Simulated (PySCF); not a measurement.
Gas-phase reaction: (CH3)2SiCl2 + 2 CH4 → Si(CH3)4 + 2 HCl

Method: PySCF energies (xtb for GFN2) plus ideal-gas RRHO corrections (1 bar). † marks an energy on the PBE0/def2-TZVP geometry and frequencies; other levels use their own. MP2 freezes the core. 6-31G* has spherical d functions here. All species are closed-shell singlets. B3LYP is the form with VWN-RPA correlation. MP2 isn't extrapolated to the basis-set limit.

```csv
level,"ΔH°(298 K), kJ"
B3LYP/6-31G*,247
GFN2-xTB,262
MP2/def2-TZVPP†,?
PBE/def2-SVP,?
PBE0/def2-SVP†,218
```

Question: Some entries are withheld; supply them.

Answer: 
- MP2/def2-TZVPP†, ΔH°(298 K), kJ: 218
- PBE/def2-SVP, ΔH°(298 K), kJ: 217
